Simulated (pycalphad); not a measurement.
Source of the numbers: pycalphad with the COST 507 light-alloy database (1999); pressure 1 atm. The data set is of 1999 and partly superseded. The system is extrapolated from its subsystems; higher-order compounds may be missing. Amounts are mole fractions of atoms. Kinetics are ignored, which matters at the lower temperatures.

### Question
Give the equilibrium state of Mg-0.15Cr-2.14Mn (at.%) at 450 K.

### Answer
HCP_A3, fraction 0.977, with <0.01 Cr, 0.01 Mn at.%; CBCC_A12, fraction 0.022, with 6.1 Cr, 93.9 Mn at.%; SIGMA, fraction 0.001, with 24.3 Cr, 75.7 Mn at.%.

### Question
Give the equilibrium state of Mg-0.15Cr-2.14Mn (at.%) at 1010 K.

### Answer
LIQUID, fraction 0.989, with <0.01 Cr, 1.2 Mn at.%; CBCC_A12, fraction 0.006, with 8.8 Cr, 91.2 Mn at.%; SIGMA, fraction 0.005, with 19.7 Cr, 80.3 Mn at.%.

Database names, with the compositions (at.%) that they take in these runs: SIGMA: Mn 73-81 Cr 19-27. HCP_A3 is hcp; CBCC_A12 is α-Mn.
